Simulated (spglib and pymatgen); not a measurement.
Simulated powder pattern, Cu Kα, λ = 1.54184 Å (kinematic, ideal powder, no thermal factors, no anomalous dispersion; the 14 strongest lines at most, above 1 %, up to 2θ = 90°):

| 2θ (°) | I/Imax (%) |
|---|---|
| 33.94 | 96 |
| 34.07 | 100 |
| 34.83 | 22 |
| 38.96 | 39 |
| 39.25 | 20 |
| 40.18 | 51 |
| 42.47 | 39 |
| 44.06 | 12 |
| 54.21 | 12 |
| 55.72 | 16 |
| 57.21 | 25 |
| 57.43 | 13 |
| 67.69 | 27 |
| 69.12 | 12 |

Question: Pick the candidate that matches the pattern.
A. NdGe2Rh, Cmcm (No. 63), a = 4.3344 Å, b = 17.0646 Å, c = 4.3340 Å, α = β = γ = 90.00°
B. NdSi2Rh, Cmcm (No. 63), a = 4.2677 Å, b = 16.7351 Å, c = 4.2225 Å, α = β = γ = 90.00°
C. Nd(GeRh)2, I4/mmm (No. 139), a = b = 4.1579 Å, c = 10.4585 Å, α = β = γ = 90.00°
D. NdGeRh, Pnma (No. 62), a = 7.3172 Å, b = 4.4883 Å, c = 7.2524 Å, α = β = γ = 90.00°

Answer: D, NdGeRh, Pnma (No. 62), a = 7.3172 Å, b = 4.4883 Å, c = 7.2524 Å, α = β = γ = 90.00°

Other candidates: Nd(GeRh)2, DFT-relaxed, Materials Project mp-4920; NdSi2Rh, DFT-relaxed, Materials Project mp-1025495; NdGe2Rh, DFT-relaxed, Materials Project mp-1087501.

Coordinates from mp-21044 of the Materials Project (computed, not measured). Analysis: spglib and pymatgen, 0.01 Å.
